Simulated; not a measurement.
Input and output of a self-consistent single point for YN (I4mm, 2 atoms in the cell) (unnamed code).

Method of the run: PBE (plane waves, PAW; the unnamed code).

The change in words: 1 x 1 x 1 supercell, one Y atom moved by 0.02 angstrom along z. Reference geometry:
```xyz
2
Lattice="0.0000 2.4278 2.4278 2.4278 0.0000 2.4278 2.4278 2.4278 0.0000" Properties=species:S:1:pos:R:3 pbc="T T T"
Y      0.0000     0.0000     0.0000
N      2.4278     2.4278     2.4278
```

Reference input (self-consistent single point, DFT, PBE, plane waves, default PAW files): basis.ecutwfc = 420 eV; kpoints.mp_grid.grid = 9 9 9; hamiltonian.xc = pbe; hamiltonian.pseudopotentials = {kind: paw} (the program's default PAW files); scf.occupations.method = fermi_dirac; scf.occupations.width = 0.01 eV. This run's input differs from it in these lines:

```diff
@@ -7,3 +7,3 @@
   atoms:
-    - { symbol: Y, position_ang: [0.000000, 0.000000, 0.000000] }
+    - { symbol: Y, position_ang: [-0.000000, -0.000000, 0.020000] }
     - { symbol: N, position_ang: [2.427800, 2.427800, 2.427800] }
```

The program printed (abridged):

```
SCF iter   1: F=—  HF=-4236.065247 eV  |F-HF|=—  |Δ(HF+E_count)|=         —  Δρ=4.40e-4  dr2=3.70e-5  ethr=1.77e-3  ⟨swp⟩=6.1  Hψ=4843  notcnv=0
all-band conjugate gradients solve this SCF's bands
preconditioner: auto → none
SCF iter   2: F=—  HF=-4236.065257 eV  |F-HF|=—  |Δ(HF+E_count)|=   1.03e-5  Δρ=2.09e-4  dr2=3.58e-6  ethr=2.32e-7  ⟨swp⟩=2.9  Hψ=2591  notcnv=0
   [... lines left out ...]
SCF iter   4: F=-4236.065274 eV  HF=-4236.065274 eV  |F-HF|=1.65e-8  |Δ(HF+E_count)|=   5.85e-6  Δρ=9.62e-6  dr2=2.21e-8  ethr=5.51e-9  ⟨swp⟩=2.0  Hψ=1425  notcnv=0
iter 5 did not close the SCF: its close was put off for the readings that it lacked (scf_convergence_deferred on its scf_iter line)
SCF iter   5: F=-4236.065274 eV  HF=-4236.065274 eV  |F-HF|=2.44e-9  |Δ(HF+E_count)|=   3.85e-9  Δρ=3.90e-6  dr2=3.24e-9  ethr=1.38e-10  ⟨swp⟩=2.7  Hψ=1539  notcnv=0
SCF iter   6: F=-4236.065274 eV  HF=-4236.065274 eV  |F-HF|=2.64e-11  |Δ(HF+E_count)|=   1.20e-9  Δρ=6.50e-7  dr2=5.95e-11  ethr=2.03e-11  ⟨swp⟩=1.7  Hψ=2756  notcnv=0
SCF 1 converged in 6 iterations: F = -4236.065274 eV  dr2 = 5.95e-11
Free energy (F): -4236.065274 eV
Internal energy: -4236.065274 eV  (E = F + TS)
E sigma→0 (E₀):  -4236.065274 eV
Entropy (-TS):   -0.000000 eV (-0.000 meV/atom)
Fermi energy:    12.366538 eV
--- Forces (eV/Å), atoms counted from 1 ---
  atom   1  Y      0.00000000     0.00000000    -0.02763049
  atom   2  N      0.00000000    -0.00000000     0.02763072
--- Stress (GPa, compression-positive) ---
        5.264396       0.000000       0.000000
        0.000000       5.264396      -0.000000
        0.000000       0.000000       5.363210
  P = ⅓ Tr σ = 5.2973 GPa (52.973 kbar)
  The stress holds the Pulay correction. Without it, at fixed plane waves, as pw.x and ABINIT print it: P = 5.0117 GPa
```

The run converged in 6 iterations. Against the reference run the free energy stays essentially unchanged (within 1 meV/atom), the pressure moves little (5.29 to 5.30 GPa), the largest force goes from 0.000 to 0.028 eV/Å and the gap on the mesh hardly changes (0.215 to 0.219 eV).

The starting cell has typed, rounded lattice constants, without a prior relaxation at this level. Its lattice was rescaled by up to half a per cent. For this run, on top of that: 1 x 1 x 1 supercell, one Y atom moved by 0.02 angstrom along z. With a pressure of about 5 GPa the cell is away from its equilibrium volume at this level. The unnamed code's pressure includes its estimate of the finite-basis (Pulay) stress.

Keys are those of the unnamed code.
